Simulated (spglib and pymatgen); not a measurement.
Space group Immm (No. 71); a = 3.453 Å, b = 3.551 Å, c = 4.677 Å, α = β = γ = 90.00°

| atom | site | symmetry | x | y | z |
|---|---|---|---|---|---|
| Sn | 2a | mmm | 0.0000 | 0.0000 | 0.0000 |

Q: What layers does a cut along (001) meet, and what is the surface unit cell?

A: Surface mesh 3.453 Å × 3.551 Å, angle 90.0°, area 12.26 Å². The stacking repeats (up to a lateral shift) every 2.338 Å. Layers (atoms within 0.1 Å grouped), per mesh:

```
layer  height (Å)  atoms  gap to next (Å)
-----  ----------  -----  ---------------
1            0.00     Sn             2.34
```

Structure: Materials Project mp-623511, relaxed with DFT. Analysis: spglib and pymatgen, 0.01 Å.
